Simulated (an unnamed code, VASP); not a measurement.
## NaI: VASP beside the unnamed code

Aim: how closely do two programs agree when they are given the same cell, functional and k mesh?

Program: the unnamed code. Level of theory: plane waves, with VASP 6.6.1 beside it; single point at PBEsol. Results are calculated unless marked as measured.

### Step 1. The structure

Symmetry: Fm-3m, No. 225, cubic system. The conventional cell has a = 6.473 Å, b = 6.473 Å, c = 6.473 Å, α = 90.00°, β = 90.00°, γ = 90.00°. Nearest to I lie 6 Na at 3.24 Å. Nearest to Na lie 6 I at 3.24 Å. Farther neighbours and most contacts between anions are not listed.

### Step 2. VASP: single point, PBEsol

A single point gives forces, pressure and levels at one fixed geometry, so differences don't come from the geometry; what else differs is listed under the comparison.

Lines of VASP's logs that name or quote its potential files are left out.

Contents of INCAR:

```
SYSTEM = NaI
PREC = Accurate
ENCUT = 400
EDIFF = 1E-05
NELM = 100
ISMEAR = 0
SIGMA = 0.05
LREAL = .FALSE.
ALGO = Normal
GGA = PS
NBANDS = 13
LORBIT = 11
LWAVE = .FALSE.
LCHARG = .FALSE.
KPAR = 4
```

Contents of POSCAR:

```
NaI
1.0
    0.0000000000      3.2364000000      3.2364000000
    3.2364000000      0.0000000000      3.2364000000
    3.2364000000      3.2364000000      0.0000000000
I Na
1 1
Direct
    0.5000000000      0.5000000000      0.5000000000
    0.0000000000      0.0000000000      0.0000000000
```

Contents of KPOINTS:

```
Automatic mesh
0
Gamma
6 6 6
0 0 0
```

PAW data sets: I and Na_pv (PBE family, release 64).

The run is started by

```bash
> mpirun -np 4 vasp_std
```

Numbers of over 12 decimals in the logs are rounded to 6 here.

Log:

```text
[banner, memory and clock lines left out]
running    4 mpi-ranks, on    1 nodes
 distrk:  each k-point on    1 cores,    4 groups
 distr:  one band on    1 cores,    1 groups

 POSCAR found type information on POSCAR I Na
 POSCAR found :  2 types and       2 ions
|                                                                             |
|               ----> ADVICE to this user running VASP <----                  |
|                                                                             |
|     You enforced a specific xc type in the INCAR file but a different       |
|     [... a line on the potential file left out ...]
|     I HOPE YOU KNOW WHAT YOU ARE DOING!                                     |
|                                                                             |

 LDA part: xc-table for (Slater+PW92), standard interpolation
 POSCAR, INCAR and KPOINTS ok, starting setup
 FFT: planning ... GRIDC
 FFT: planning ... GRID_SOFT
 FFT: planning ... GRID
 WAVECAR not read
 entering main loop
       N       E                     dE             d eps       ncg     rms          rms(c)
DAV:   1     0.688485524546E+02    0.68849E+02   -0.59090E+03   424   0.783E+02
DAV:   2    -0.268546943377E+00   -0.69117E+02   -0.65062E+02   436   0.196E+02
DAV:   3    -0.560649837020E+01   -0.53380E+01   -0.53114E+01   541   0.553E+01
DAV:   4    -0.573419119511E+01   -0.12769E+00   -0.12766E+00   530   0.929E+00
DAV:   5    -0.573625352745E+01   -0.20623E-02   -0.20623E-02   551   0.107E+00    0.140E+00
DAV:   6    -0.567532273227E+01    0.60931E-01   -0.71619E-02   506   0.205E+00    0.917E-01
DAV:   7    -0.566485814656E+01    0.10465E-01   -0.56183E-02   501   0.151E+00    0.527E-01
DAV:   8    -0.566587148048E+01   -0.10133E-02   -0.36176E-03   466   0.611E-01    0.108E-01
DAV:   9    -0.566583570084E+01    0.35780E-04   -0.13435E-04   516   0.132E-01    0.239E-02
DAV:  10    -0.566584213405E+01   -0.64332E-05   -0.21597E-05   496   0.539E-02
   1 F= -.56658421E+01 E0= -.56658421E+01  d E =-.133727E-12
```

From OUTCAR (step 2):

```text
ion  position               nearest neighbor table
   1  0.500  0.500  0.500-
   2  0.000  0.000  0.000-

  LATTYP: Found a face centered cubic cell.
 ALAT       =     6.4728000000

 Subroutine GETGRP returns: Found 48 space group operations
 (whereof 48 operations were pure point group operations)

The static configuration has the point symmetry O_h .

 Found     16 irreducible k-points:

   k-points           NKPTS =     16   k-points in BZ     NKDIM =     16   number of bands    NBANDS=     13

   dimension x,y,z NGX =    30 NGY =   30 NGZ =   30
   dimension x,y,z NGXF=    60 NGYF=   60 NGZF=   60

   ENCUT  =  400.0 eV  29.40 Ry    5.42 a.u.   7.46  7.46  7.46*2*pi/ulx,y,z

   NELECT =      14.0000    total number of electrons

 k-points in reciprocal lattice and weights: Automatic mesh
   0.00000000  0.00000000  0.00000000       0.005
   0.16666667  0.00000000  0.00000000       0.037
   0.33333333  0.00000000  0.00000000       0.037
   0.50000000  0.00000000  0.00000000       0.019
   0.16666667  0.16666667  0.00000000       0.028
   0.33333333  0.16666667  0.00000000       0.111
   0.50000000  0.16666667  0.00000000       0.111
  -0.33333333  0.16666667  0.00000000       0.111
  -0.16666667  0.16666667  0.00000000       0.056
[...]
-0.33333333  0.33333333  0.16666667       0.111
  -0.33333333  0.50000000  0.16666667       0.056

 average (electrostatic) potential at core
       1 -93.1663       2 -47.2081

 E-fermi :   0.9519

 k-point     1 :       0.0000    0.0000    0.0000
  band No.  band energies     occupation
    ...
      3     -21.5268      2.00000
      4     -10.3382      2.00000
      5       0.7185      2.00000
      6       0.7185      2.00000
      7       0.7185      2.00000
      8       4.2227      0.00000
      9       8.5629      0.00000
     10       8.5629      0.00000
     11       8.5629      0.00000
     12      10.4349      0.00000
    ...

 k-point     2 :       0.1667    0.0000    0.0000
  band No.  band energies     occupation
    ...
      3     -21.5269      2.00000
      4     -10.2637      2.00000
      5      -0.0341      2.00000
      6       0.6420      2.00000
      7       0.6420      2.00000
      8       5.0455      0.00000
      9       8.0558      0.00000
     10       8.7566      0.00000
     11       8.7566      0.00000
     12       9.9056      0.00000
    ...

 k-point     3 :       0.3333    0.0000    0.0000
  band No.  band energies     occupation
    ...
      3     -21.5270      2.00000
      4     -10.1058      2.00000
      5      -1.0765      2.00000
      6       0.4994      2.00000
      7       0.4994      2.00000
      8       5.6805      0.00000
      9       8.3468      0.00000
     10       8.3468      0.00000
     11       8.6275      0.00000
     12      10.7575      0.00000
    ...

  Total       -0.2376473     -0.2376473     -0.2376473      0.0000000      0.0000000      0.0000000
  in kB       -5.6159975     -5.6159975     -5.6159975      0.0000000      0.0000000      0.0000000
  external PRESSURE =      -5.6159975 kB  Pullay stress =       0.0000000 kB

  energy-cutoff  :      400.00
  volume of cell :       67.80
      direct lattice vectors                 reciprocal lattice vectors
     0.000000000  3.236400000  3.236400000    -0.154492646  0.154492646  0.154492646
     3.236400000  0.000000000  3.236400000     0.154492646 -0.154492646  0.154492646
     3.236400000  3.236400000  0.000000000     0.154492646  0.154492646 -0.154492646

 POSITION                                       TOTAL-FORCE (eV/Angst)
 -----------------------------------------------------------------------------------
      3.23640      3.23640      3.23640        -0.000000      0.000000      0.000000
      0.00000      0.00000      0.00000         0.000000      0.000000     -0.000000
 -----------------------------------------------------------------------------------
    total drift:                               -0.000000     -0.000000      0.000000

  FREE ENERGIE OF THE ION-ELECTRON SYSTEM (eV)
  ---------------------------------------------------
  free  energy   TOTEN  =        -5.6658421341 eV

  energy  without entropy=       -5.6658421341  energy(sigma->0) =       -5.66584213

 total charge
# of ion       s       p       d       tot
------------------------------------------
    1        1.493   2.837   0.003   4.333
    2        0.042   5.974   0.000   6.016
--------------------------------------------------
tot          1.535   8.812   0.003  10.349

[... 3 further parts left out ...]
```

The run ends at a pressure of -0.56 GPa.

### Step 3. The unnamed code: single point, PBEsol

The unnamed code runs on its default PAW (the set named soft_2) files.

The same cell, functional, mesh and smearing now go to the unnamed code, which takes its cutoff from its data sets.

Contents of input.yaml:

```yaml
crystal:
  lattice:
    - [0.0, 3.2364, 3.2364]
    - [3.2364, 0.0, 3.2364]
    - [3.2364, 3.2364, 0.0]
  atoms:
    - { symbol: I, position: [0.5, 0.5, 0.5] }
    - { symbol: Na, position: [0.0, 0.0, 0.0] }
hamiltonian:
  xc: pbesol
  pseudopotentials: { kind: paw }
kpoints:
  mp_grid: { grid: [6, 6, 6] }
scf:
  occupations: { method: gaussian, width: 0.05 }
  n_extra_bands: 4
output:
  forces: true
  stress: true
  eigenvalues: true
```

The run is started by

```bash
> dft run input.yaml --threads 2 --pin off --max-ram 4608MiB --backend cpu --events-out ev --progress --plain --runs-dir out
```

Log:

```text
scf.n_extra_bands = 4 over 13 filled bands (N_el = 26.0): the run solves 17 bands
Engine: dft, aarch64-unknown-linux-gnu
Pseudopotentials: kind: paw
Pseudopotential: I, paw, valence charge 17, recommended cutoff 420 eV (normal), I.paw
Pseudopotential: Na, paw, valence charge 9, recommended cutoff 420 eV (normal), Na.paw
Functional definition: PBEsol
  exchange = pbesol_x
  correlation = pbesol_c
Crystal: 2 atoms, lattice volume = 67.798 Å³
Basis set: ecut = 420 eV, 1363 PW (Γ), exchange–correlation on 64×64×64 points (8 copies of the dense FFT grid, shifted against one another)
Bands: 17, of which v1, the nominal top of the filled ones, is band 13 counted from 1 (12 counted from 0)
Symmetry: 48 space group operations
Space group: Fm-3m (ITA 225), of the structure as read, at distance tolerance 4.1e-5 Å
k-points: 16 of 216
Non-local potential: I, projectors of the file, l = 0: 2, l = 1: 2, l = 2: 2, l = 3: 2
Non-local potential: Na, projectors of the file, l = 0: 3, l = 1: 2, l = 2: 1
PAW form: soft (Blöchl's): semilocal exchange-correlation on the pseudo side does not see the compensation charge
PAW frozen core: I, regenerated for the run's functional, and the local potential with it (the file was generated under x = pbe(κ = 0.804, μ = 0.219515), c = pbe(β = 0.066725))
PAW frozen core: Na, regenerated for the run's functional, and the local potential with it (the file was generated under x = pbe(κ = 0.804, μ = 0.219515), c = pbe(β = 0.066725))
PAW one-centre angular grid: I, 590 points (default); XC on 64 Gauss nodes
PAW one-centre angular grid: Na, 110 points (default); XC on 64 Gauss nodes
Initial density: superposition of atomic densities (neutral atoms: chi_scale 0, normalization atom), corrected by the library's trained network
Initial wavefunctions: pseudopotential atomic-orbital guess
Functional: x = pbesol(κ = 0.804, μ = 0.123457), c = pbesol(β = 0.046)
SCF iter   1: F=—  HF=-8910.679156 eV  |F-HF|=—  |Δ(HF+E_count)|=         —  Δρ=1.90e-3  dr2=9.91e-4  ethr=1.77e-3  ⟨swp⟩=6.0  Hψ=1460  notcnv=0
preconditioner: auto → none  [insulator: Δε(μ)=3.507 eV  Ē_g=10.521 eV  σ=0.050 eV  W_gap=1.00  n_scr=14 (ndim 8)  ℏωp=12.8 eV  f_vac=0.068  D(μ)=0.00/eV (n_scr^D=0)  ε∞_Penn≈2.5]
SCF iter   2: F=—  HF=-8910.678201 eV  |F-HF|=—  |Δ(HF+E_count)|=   9.55e-4  Δρ=1.09e-3  dr2=1.20e-3  ethr=3.81e-6  ⟨swp⟩=2.0  Hψ=641  notcnv=0
SCF iter   3: F=—  HF=-8910.678048 eV  |F-HF|=—  |Δ(HF+E_count)|=   1.54e-4  Δρ=4.10e-4  dr2=1.08e-4  ethr=3.81e-6  ⟨swp⟩=2.0  Hψ=464  notcnv=0
SCF iter   4: F=—  HF=-8910.678031 eV  |F-HF|=—  |Δ(HF+E_count)|=   1.65e-5  Δρ=1.14e-4  dr2=6.50e-6  ethr=4.16e-7  ⟨swp⟩=2.0  Hψ=463  notcnv=0
SCF iter   5: F=—  HF=-8910.678036 eV  |F-HF|=—  |Δ(HF+E_count)|=   4.54e-6  Δρ=4.42e-5  dr2=2.00e-6  ethr=2.50e-8  ⟨swp⟩=1.8  Hψ=290  notcnv=0
SCF iter   6: F=—  HF=-8910.678035 eV  |F-HF|=—  |Δ(HF+E_count)|=   5.94e-7  Δρ=1.24e-5  dr2=2.38e-7  ethr=7.69e-9  ⟨swp⟩=2.6  Hψ=414  notcnv=0
SCF iter   7: F=-8910.678035 eV  HF=-8910.678035 eV  |F-HF|=3.34e-9  |Δ(HF+E_count)|=   1.04e-7  Δρ=1.54e-6  dr2=3.55e-9  ethr=3.85e-10  ⟨swp⟩=6.4  Hψ=1153  notcnv=0
SCF 1 converged in 7 iterations: F = -8910.678035 eV  dr2 = 3.55e-9
  greatest PAW one-centre occupation: 0.999 electrons in one spin orbital (limit 2), on the Na atom at site 1 (counted from 0), in its partial waves of l = 0
SCF converged after 7 iterations
Free energy (F): -8910.678035 eV
Harris-Foulkes:  -8910.678035 eV  (|F-HF|=3.34e-9)
Internal energy: -8910.678035 eV  (E = F + TS)
E sigma→0 (E₀):  -8910.678035 eV
Fermi energy:    4.696311 eV
--- Per-component energies (eV) ---
  E_band       = -614.931439
  E_kinetic    = 310.070444
  E_local      = -3352.180177  (includes V_loc(G=0)·N_el)
  E_nonlocal   = 27.623790
  E_hartree    = 1517.581543
  E_xc         = -165.503076
  E_vxc        = -178.021597  (∫ρ·V_xc dr)
  E_paw        = -4990.887265  (= ΣΔE_a)
  E_vpaw       = -457.583711  (= ΣTr[D̂ρ^β])
  E_aug_tail   = -0.000011  (compensation charges beyond the density's cutoff)
  E_ewald      = -2257.850118
  E_core_change = 0.466836  (= ΣΔE_core)
  E_smearing   = -0.000000  (= −TS)
  E_closure    = -0.000000  (closes the sum)
  Σ components = -8910.678035   (vs F -8910.678035, Δ=0.00e0)
--- Forces (eV/Å), atoms counted from 1 ---
  atom   1  I      0.00000000    -0.00000000     0.00000000
  atom   2  Na    -0.00000000     0.00000000    -0.00000000
  max |Σ_I F_I| component: 4.11e-29 eV/Å
--- Stress (GPa, compression-positive) ---
       -0.510405      -0.000000      -0.000000
       -0.000000      -0.510405       0.000000
       -0.000000       0.000000      -0.510405
  P = ⅓ Tr σ = -0.5104 GPa (-5.104 kbar)
--- Band table (eV; the first three rows and the last of 16) ---
  k-point 0: bands = [... 9 lower, -8.1192, 2.9409, 2.9409, 2.9409, 6.4510, 10.8175, 10.8175, 10.8175]
  k-point 1: bands = [... 9 lower, -8.0453, 2.1908, 2.8646, 2.8646, 7.2728, 10.2997, 11.0115, 11.0115]
  k-point 2: bands = [... 9 lower, -7.8887, 1.1511, 2.7223, 2.7223, 7.9113, 10.5976, 10.5976, 10.8609]
  k-point 15: bands = [... 9 lower, -7.7217, 1.2417, 1.8167, 2.0414, 8.2632, 9.3323, 11.3953, 11.5019]
```

Elapsed: 1.4 s, on 2 threads of Arm Neoverse N1, shared host; peak memory 0.3 GiB.

The run ends at a pressure of -0.51 GPa.

### Step 4. Side by side

Known differences besides the potentials themselves: the data sets hold 26 valence electrons in the unnamed code (default PAW (the set named soft_2) files) and 14 in VASP; the cutoff is 420 eV in the unnamed code and 400 eV in VASP; the unnamed code makes its cores anew for this functional, VASP keeps those of its PBE data sets; VASP leaves aspherical gradient terms in its spheres out (LASPH is not set), the unnamed code keeps them. Total energies have different zeros and are not compared.

The two programs side by side:

```
              quantity  unnamed  VASP  difference
        pressure (GPa)   -0.51  -0.56       +0.05
gap on the k mesh (eV)   3.510  3.504      +0.006
```

A gap on the mesh is an upper bound, since the band edges may lie between its points. The unnamed code's pressure holds a Pulay correction of 0.01 GPa; VASP's holds none.

### Step 5. What the set-up changes

Further runs change the set-up of one program: the unnamed code's method, potentials or start, or VASP's data sets, cutoff or form of LDA. The table gives the unnamed code less VASP for each quantity, since a change that brings one quantity closer may part another.

```
                              run  pressure (GPa)  gap on the k mesh (eV)
                         as above           0.051                  0.0059
The unnamed code's all-electron LAPW method           0.057                  0.0055
```

The further unnamed-code run took 4.1 s on 2 threads of Arm Neoverse N1, shared host.

### Step 6. What came out

```json
{
  "difference in gap on the k mesh (single point, PBEsol)": "0.0059 eV"
}
```

The difference in gap on the k mesh is 0.0059 eV (single point, PBEsol), within the 0.08 eV picked in this series as the mark of a large difference. For single point, PBEsol, no further run moves any of the tabulated differences by more than a quarter of its size. How closely two codes agree says nothing of how well the functional describes the real material.

[Lines on the potential files, build, host, timing and source positions are cut from VASP's logs without a mark.]

[Logs are printed without paths, hosts, clocks, repeated set-up lines and the standing remarks that a program may print on its own settings, such as how far it seeks lower states.]

[Hosts, paths, dates, database ids (printed as entryN), source tags and the programs' standing remarks are cut or masked in the printed files.]
